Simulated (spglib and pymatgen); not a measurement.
Ba2HoB2ClO6 structure problem

```cif
data_B4Ba4Cl2Ho2O12
_chemical_formula_sum 'Ba4 Ho2 B4 Cl2 O12'
_space_group_name_H-M_alt 'P21/m'
_space_group_IT_number 11
_space_group_name_Hall '-P 2yb'
_cell_length_a 6.46303
_cell_length_b 5.34575
_cell_length_c 11.46914
_cell_angle_alpha 90.000
_cell_angle_beta 95.897
_cell_angle_gamma 90.000
loop_
_space_group_symop_operation_xyz
  'x, y, z'
  '-x, -y, -z'
  '-x, y+1/2, -z'
  'x, -y+1/2, z'
loop_
_atom_site_label
_atom_site_type_symbol
_atom_site_symmetry_multiplicity
_atom_site_Wyckoff_symbol
_atom_site_fract_x
_atom_site_fract_y
_atom_site_fract_z
_atom_site_occupancy
Ba1 Ba 2 e 0.90650 0.25000 0.29410 1
Ba2 Ba 2 e 0.34130 0.75000 0.07580 1
Ho1 Ho 2 e 0.65270 0.25000 0.58670 1
B1 B 2 e 0.20990 0.25000 0.57200 1
B2 B 2 e 0.37760 0.25000 0.22640 1
Cl1 Cl 2 e 0.14960 0.25000 0.91530 1
O1 O 4 f 0.29370 0.02720 0.26410 1
O2 O 4 f 0.32470 0.03040 0.56380 1
O3 O 2 e 0.52410 0.25000 0.14650 1
O4 O 2 e 0.00700 0.25000 0.59480 1
```

**Question.** Which lines does a powder of this crystal give with Fe Kα radiation (λ = 1.93735 Å)?

**Answer.** Simulated powder pattern, Fe Kα, λ = 1.93735 Å (kinematic, ideal powder, no thermal factors, no anomalous dispersion; the 30 strongest lines at most, above 1 %, up to 2θ = 90°):

```tsv
2θ (°)	d (Å)	I/Imax (%)	hkl
9.74	11.408	25	(001)
24.85	4.503	12	(-1 0 2)
27.26	4.110	66	(110)
27.58	4.065	12	(102)
28.39	3.951	8.3	(-1 1 1)
29.63	3.788	29	(111)
32.80	3.431	23	(-1 0 3)
34.84	3.236	13	(112)
35.47	3.180	21	(-2 0 1)
36.43	3.099	100	(013)
37.49	3.014	18	(201)
39.20	2.888	7.1	(-1 1 3)
41.18	2.755	11	(210)
42.50	2.673	32	(020)
43.30	2.626	6.8	(211)
44.27	2.571	20	(-2 1 2)
47.62	2.399	17	(212)
53.75	2.143	6.8	(300)+(213)
54.70	2.109	23	(-1 2 3)
55.66	2.075	10	(-2 1 4)
56.51	2.046	13	(-2 2 1)
56.88	2.034	6.9	(123)
57.94	2.000	6.9	(221)
58.20	1.992	6.6	(-3 1 1)
61.25	1.901	7.7	(006)
68.68	1.717	7.7	(130)
69.60	1.697	10	(313)
73.79	1.614	11	(033)
80.18	1.504	6.6	(216)
81.89	1.478	7.8	(-4 1 3)
```

The structure is the DFT-relaxed one (GGA, GGA+U or r2SCAN) of Materials Project entry mp-558195. Worked out with spglib and pymatgen to 0.01 Å.
